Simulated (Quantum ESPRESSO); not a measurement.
## Quantum ESPRESSO run on Bi (R-3m, 2 atoms in the cell): self-consistent single point

Method: PBE, PseudoDojo standard norm-conserving (PBE) pseudopotentials (plane waves; Quantum ESPRESSO).

This input was run:

```fortran
&CONTROL
  calculation = 'scf'
  prefix = 'scf'
  outdir = './out'
  pseudo_dir = './'
  tprnfor = .true.
  tstress = .true.
/
&SYSTEM
  ibrav = 0
  nat = 2
  ntyp = 1
  ecutwfc = 70
  occupations = 'smearing'
  smearing = 'fd'
  degauss = 0.0073499
/
&ELECTRONS
  conv_thr = 1.0d-10
  mixing_beta = 0.3
/
ATOMIC_SPECIES
Bi   208.9804  Bi.upf
CELL_PARAMETERS {angstrom}
   4.165819581    -2.275000001    -0.000000000
   4.165819581     2.275000001    -0.000000000
   2.923416999     0.000000000     3.739426538
ATOMIC_POSITIONS {alat}
Bi    0.554863342    0.000000000    0.184350098
Bi    1.816347522    0.000000000    0.603470834
K_POINTS {automatic}
6 6 6  0 0 0
```

The program printed (abridged):

```
     Message from routine setup:
     using ibrav=0 with symmetry is DISCOURAGED, use correct ibrav instead
     G-vector sticks info
     --------------------
     sticks:   dense  smooth     PW     G-vecs:    dense   smooth      PW
     Sum        1491    1491    439                37743    37743    6039

     bravais-lattice index     =            0
     lattice parameter (alat)  =       8.9697  a.u.
     unit-cell volume          =     478.3144 (a.u.)^3
     number of atoms/cell      =            2
     number of atomic types    =            1
     number of electrons       =        30.00
     number of Kohn-Sham states=           19
     kinetic-energy cutoff     =      70.0000  Ry
     charge density cutoff     =     280.0000  Ry
     scf convergence threshold =      1.0E-10
     mixing beta               =       0.3000
     number of iterations used =            8  plain     mixing
     Exchange-correlation= PBE
                           (   1   4   3   4   0   0   0)

     crystal axes: (cart. coord. in units of alat)
               a(1) = (   0.877653  -0.479296  -0.000000 )
               a(2) = (   0.877653   0.479296  -0.000000 )
               a(3) = (   0.615904   0.000000   0.787821 )

     reciprocal axes: (cart. coord. in units 2 pi/alat)
               b(1) = (  0.569701 -1.043196 -0.445382 )
               b(2) = (  0.569701  1.043196 -0.445382 )
               b(3) = (  0.000000  0.000000  1.269324 )

     ./Bi.upf
     Pseudo is Norm-conserving + core correction, Zval = 15.0
     Using radial grid of 1484 points,  8 beta functions with:

     atomic species   valence    mass     pseudopotential
     Bi               15.00   208.98040     Bi( 1.00)

      4 Sym. Ops., with inversion, found

   Cartesian axes

     site n.     atom                  positions (alat units)
         1        Bi     tau(   1) = (   0.5548633   0.0000000   0.1843501  )
         2        Bi     tau(   2) = (   1.8163475   0.0000000   0.6034708  )

     number of k points=    68  Fermi-Dirac smearing, width (Ry)=  0.0073
                       cart. coord. in units 2pi/alat
        k(    1) = (   0.0000000   0.0000000   0.0000000), wk =   0.0092593
        k(    2) = (   0.0000000   0.0000000   0.2115540), wk =   0.0185185
        k(    3) = (   0.0000000   0.0000000   0.4231080), wk =   0.0185185
   [... 65 lines left out ...]

     Dense  grid:    37743 G-vectors     FFT dimensions: (  48,  48,  48)

     Initial potential from superposition of free atoms

     starting charge      29.9983, renormalised to      30.0000

     Self-consistent Calculation

     iteration #  1     ecut=    70.00 Ry     beta= 0.30
     Davidson diagonalization with overlap
     ethr =  1.00E-02,  avg # of iterations =  4.6

     Threshold (ethr) on eigenvalues was too large:
     Diagonalizing with lowered threshold

     Davidson diagonalization with overlap
     ethr =  1.95E-05,  avg # of iterations =  6.5

     total energy              =    -327.20437603 Ry
     estimated scf accuracy    <       0.00587416 Ry

     iteration #  2     ecut=    70.00 Ry     beta= 0.30
     Davidson diagonalization with overlap
     ethr =  1.96E-05,  avg # of iterations =  1.0

     total energy              =    -327.20431574 Ry
     estimated scf accuracy    <       0.00259013 Ry

     iteration #  3     ecut=    70.00 Ry     beta= 0.30
     Davidson diagonalization with overlap
     ethr =  8.63E-06,  avg # of iterations =  1.3

     total energy              =    -327.20450158 Ry
     estimated scf accuracy    <       0.00010107 Ry

   [... 7 blocks of this kind left out ...]

     iteration # 11     ecut=    70.00 Ry     beta= 0.30
     Davidson diagonalization with overlap
     ethr =  4.77E-13,  avg # of iterations =  3.0

     total energy              =    -327.20452558 Ry
     estimated scf accuracy    <          2.5E-10 Ry

     iteration # 12     ecut=    70.00 Ry     beta= 0.30
     Davidson diagonalization with overlap
     ethr =  4.77E-13,  avg # of iterations =  2.0

     End of self-consistent calculation

          k = 0.0000 0.0000 0.0000 (  4729 PWs)   bands (ev):

   -13.1725 -13.1725 -13.0258 -13.0258 -13.0100 -12.8458 -12.8341 -12.8341
   -12.7114 -12.7114  -3.2849   2.2722   8.3035   8.5635   8.5635  12.2625
    12.7186  12.7186  15.4099

          k = 0.0000 0.0000 0.2116 (  4726 PWs)   bands (ev):

   -13.1535 -13.1476 -13.0177 -13.0110 -12.9967 -12.8586 -12.8467 -12.8417
   -12.7387 -12.7315  -3.0277   1.7041   8.3826   8.5476   8.6038  11.5980
    11.9644  12.1503  14.8102

   [... 66 blocks of this kind left out ...]

     the Fermi energy is     9.7752 ev

!    total energy              =    -327.20452558 Ry
     estimated scf accuracy    <          1.6E-13 Ry
     smearing contrib. (-TS)   =      -0.00072853 Ry
     internal energy E=F+TS    =    -327.20379706 Ry

     The total energy is F=E-TS. E is the sum of the following terms:
     one-electron contribution =    -108.00548402 Ry
     hartree contribution      =      71.04756993 Ry
     xc contribution           =     -85.64321364 Ry
     ewald contribution        =    -204.60266932 Ry

     convergence has been achieved in  12 iterations

     Forces acting on atoms (cartesian axes, Ry/au):

     atom    1 type  1   force =     0.00296216    0.00000000    0.00098416
     atom    2 type  1   force =    -0.00296216    0.00000000   -0.00098416

     Total force =     0.004414     Total SCF correction =     0.000002

          total   stress  (Ry/bohr**3)                   (kbar)     P=       15.50
   0.00010897  -0.00000000   0.00000191           16.03       -0.00        0.28
  -0.00000000   0.00010322   0.00000000           -0.00       15.18        0.00
   0.00000191  -0.00000000   0.00010386            0.28       -0.00       15.28

   JOB DONE.
```

The run converged in 12 iterations.

The starting cell has typed, rounded lattice constants, without a prior relaxation at this level.

Cost on one core of a shared machine: roughly 70 s.
